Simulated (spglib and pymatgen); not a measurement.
Film: Ba(GaH)2, P-3m1 (No. 164), a = b = 4.5262 Å, c = 4.9803 Å, α = β = 90.00°, γ = 120.00°.

Substrate: Cu, Fm-3m (No. 225), a = b = c = 3.5774 Å, α = β = γ = 90.00°; face (110).

Question: Find a small coincidence cell for low-index faces of Ba(GaH)2 on Cu (110), and its misfit.

Answer: This is not unique; one that fits is lattice matching after Zur and McGill, cells up to 250 Å², about 3 % in length and 1 % in angle, strain as put on the film; geometry alone, chemistry at the interface ignored.

```tsv
film face	film meshes	substrate meshes	area (Å²)	side 1 (Å)	side 2 (Å)	angle (°)	strain 1 (%)	strain 2 (%)
(001)	none	–	–	–	–	–	–	–
(100)	4	10	90.5	5.06	17.89	90.0	+1.6	-1.2
(110)	4	18	162.9	5.06	32.20	90.0	+1.6	+2.7
(012)	5	24	217.2	13.14	16.78	80.0	+1.3	+2.0
```

Cu: Structure: Materials Project mp-30, relaxed with DFT.

Structure: Materials Project mp-1206799, relaxed with DFT. Worked out with spglib and pymatgen to 0.01 Å.
